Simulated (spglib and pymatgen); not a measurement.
**CuB4O7: one structure**

Input:

```
CuB4O7
1.0
    5.44006    -3.27802     0.00000
    5.44006     3.27802     0.00000
    0.00000     0.00000     5.15632
Cu B O
2 8 14
Direct
  0.72125   0.27875   0.25000
  0.27875   0.72125   0.75000
  0.07421   0.69817   0.25000
  0.92579   0.30183   0.75000
  0.69817   0.07421   0.75000
  0.30183   0.92579   0.25000
  0.29680   0.29680   0.50000
  0.70320   0.70320   0.50000
  0.70320   0.70320   0.00000
  0.29680   0.29680   0.00000
  0.07827   0.92173   0.25000
  0.92173   0.07827   0.75000
  0.19709   0.24385   0.75000
  0.80291   0.75615   0.25000
  0.24385   0.19709   0.25000
  0.75615   0.80291   0.75000
  0.81008   0.44460   0.97902
  0.18992   0.55540   0.02098
  0.18992   0.55540   0.47902
  0.81008   0.44460   0.52098
  0.44460   0.81008   0.02098
  0.55540   0.18992   0.97902
  0.55540   0.18992   0.52098
  0.44460   0.81008   0.47902
```

### Question
Find the space group, the conventional cell and the occupied Wyckoff positions.

### Answer
Orthorhombic, point group mmm, Pearson symbol oS48; the primitive cell holds 24 atoms. Sites, in one of the equivalent choices of origin:

Space group Cmcm (No. 63); a = 10.8801 Å, b = 6.5560 Å, c = 5.1563 Å, α = β = γ = 90.00°

| atom | site | symmetry | x | y | z |
|---|---|---|---|---|---|
| Cu | 4c | m2m | 0.0000 | 0.2788 | 0.2500 |
| B | 8g | ..m | 0.3862 | 0.3120 | 0.2500 |
| B | 8e | 2.. | 0.2968 | 0.0000 | 0.0000 |
| O | 4c | m2m | 0.0000 | 0.0783 | 0.7500 |
| O | 8g | ..m | 0.2205 | 0.0234 | 0.7500 |
| O | 16h | 1 | 0.3727 | 0.1827 | 0.0210 |

Coordinates from mp-555093 of the Materials Project (computed, not measured). Worked out with spglib and pymatgen to 0.01 Å.
